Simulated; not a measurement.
We look at the energy of the reaction as written. Reaction: 1/2 cell B + 1/4 O2 (gas) → cell A. The sign is products less reactants.

Cell A: a slab of TaN (rock salt, Fm-3m) cut along (100), 11 atoms, square cell of 3.12 Å (9.8 Å²), symmetry Pmm2, 10.9 Å thick under 15 Å of vacuum, in-plane vectors held at the crystal's; planes from bottom to top: TaN × 4 | N | Ta | O, its two faces unlike (dipole correction applied); added, foreign or displaced atoms, above the top plane: O bound to 2 Ta at 1.98 Å; partly filled levels (a metallic host or states in the gap) with PBE; spin state with PBE: run without spin, k-point mesh 10×10×1.
```xyz
11
Lattice="3.1235 0.0000 0.0000 0.0000 3.1235 0.0000 0.0000 0.0000 26.3144" Properties=species:S:1:pos:R:3 pbc="T T T"
Ta    -0.0462     0.0000     8.0506
N      1.5155     1.5617     7.6689
N     -0.0470     0.0000    10.1898
Ta     1.5148     1.5617    10.0132
Ta    -0.0472     0.0000    12.4950
N      1.5145     1.5617    12.2185
N     -0.0478     0.0000    14.7754
Ta     1.5140     1.5617    14.5392
Ta    -0.0481     0.0000    17.3463
N      1.5137     1.5617    16.6201
O      3.0754     1.5617    18.5698
```

Cell B: a slab of TaN (rock salt, Fm-3m) cut along (100), 21 atoms, square cell of 4.42 Å (19.5 Å²), symmetry Cmm2, 10.6 Å thick under 16 Å of vacuum, in-plane vectors held at the crystal's; planes from bottom to top: Ta2N2 × 5 | O, its two faces unlike (dipole correction applied); added, foreign or displaced atoms, above the top plane: O bound to 2 Ta at 2.00 Å; partly filled levels (a metallic host or states in the gap) with PBE; spin state with PBE: run without spin, k-point mesh 7×7×1.
```
CELL_PARAMETERS angstrom
      4.41724     0.00000     0.00000
      0.00000     4.41724     0.00000
      0.00000     0.00000    26.31439
ATOMIC_POSITIONS crystal
  N  0.99392 0.50608 0.29500
  Ta 0.99779 0.00587 0.30982
  Ta 0.49413 0.50221 0.30982
  N  0.49803 0.00197 0.29502
  Ta 0.01609 0.48391 0.38473
  N  0.97429 0.98222 0.39000
  Ta 0.47593 0.02407 0.38477
  N  0.51778 0.52571 0.39000
  N  0.00675 0.49325 0.46745
  Ta 0.98640 0.99440 0.47625
  Ta 0.50560 0.51360 0.47625
  N  0.48523 0.01477 0.46751
  Ta 0.96825 0.53175 0.55336
  N  0.02117 0.02913 0.56165
  Ta 0.52376 0.97624 0.55347
  N  0.47087 0.47883 0.56165
  N  0.96247 0.53753 0.63532
  Ta 0.02397 0.03162 0.64379
  Ta 0.46838 0.47603 0.64379
  N  0.52993 0.97007 0.63544
  O  0.24593 0.25407 0.69849
```

Reference: an isolated O2 molecule (triplet) in a box of 11 × 11 × 13 Å.

All numbers come from an electronic-structure code, plane waves with PAW, the program's default PAW set, cutoff 420 eV, 500 eV for r2SCAN. The structures are at rest with PBE, within the held lattices; other levels are single points on them. Neutral cells; Fermi-Dirac smearing of at most 0.05 eV in the solids, energies taken to zero width. The lattices are those relaxed with PBE, so at other levels the solids can be strained, which adds to the spread. Larger cells are relaxed from a start prepared with the learned potential CHGNet till forces fall under 0.03 eV/Å, which some starts already meet. A dispersion term (D3(BJ), or D4 for r2SCAN) was computed beside these levels and is taken off wherever the name lacks it. Nuclei at rest; no vibrational terms. No structure search was made; lower ones may exist. Spin-orbit coupling is left out. Values are for these cell sizes. Cell A has symmetry Pmm2 and got no random move, so less symmetric positions, which may lie lower, weren't tried. Cell B has symmetry Cmm2 and got no random move, so less symmetric positions, which may lie lower, weren't tried.

What value does PBE give?

-1.67 eV, for 1/2 cell B + 1/4 O2 (gas) → cell A.

How does the value move with the functional?


```csv
Method,value (eV),less PBE
r2SCAN,-1.72,-0.05
```

The levels span 0.05 eV, from r2SCAN (-1.72) to PBE (-1.67).
